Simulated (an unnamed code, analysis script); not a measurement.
Computed results, one entry a study.

Magnetovolume effects in a free-standing triangular Ni monolayer, spacing 2.356 Å. The cell holds 1 atom: 1 Ni. Cell: a = 2.356 Å, b = 2.356 Å, c = 14.000 Å, α = 90.0°, β = 90.0°, γ = 120.0°. An idealised lattice of chosen spacing, in vacuum. Vacuum lies along c. The calculation used PBE, PAW set soft_1; collinear runs of a cell scaled along its periodic directions, from three starts (and 3 further levels or steps) in the unnamed code and analysis script 1, with cutoff 420 eV, 28×28×1 k-mesh, Fermi-Dirac occupations, smearing width 0.05 eV, starting moments 1 μB in one of its runs. The lowest run is factor 1, initial moments and the largest moment, initial start is 0.594 μB at 0.8 to 1.01 μB at 1.36. The gain by magnetism is 28.6 to 154.9 meV/atom. From a factor of 0.8 to 1.36 the largest moment goes from 0.59 to 1.01 μB. The moment grows with the cell, as narrower bands favour. The program's warnings: stress SCF threshold loose. Both magnetic starts, which share one pattern of signs, end on one state at every size; other orders were not tried. The cell's shape and the atoms were not relaxed.

Wall times in the study that this comes from, which may hold more runs than are used here (unnamed code, Ni, 1 atom, cutoff 420 eV), on shared hosts:

| run | level | k-mesh | hardware | runs | wall time |
| --- | --- | --- | --- | --- | --- |
| SCF | PBE, spin-polarised | 21×21×1 | 2 threads of Intel Xeon Platinum 8488C (Sapphire Rapids) | 1 | 3.3 s |
| SCF, from a saved state | PBE, spin-polarised | 26×26×1 | 2 threads of Intel Xeon Platinum 8488C (Sapphire Rapids) | 1 | 2.5 s |
| SCF | PBE, spin-polarised | 28×28×1 | 1 thread of Intel Xeon Platinum 8488C (Sapphire Rapids) | 16 | 6.7 to 12 s each |
| SCF | PBE | 28×28×1 | 1 thread of Intel Xeon Platinum 8488C (Sapphire Rapids) | 8 | 2.5 to 4.3 s each |

Each time is that of one step. Some steps read the files of earlier runs, which need not all be listed here.

[Hosts, paths, dates, database ids (printed as entryN), source tags and the programs' standing remarks are cut or masked in the printed files.]
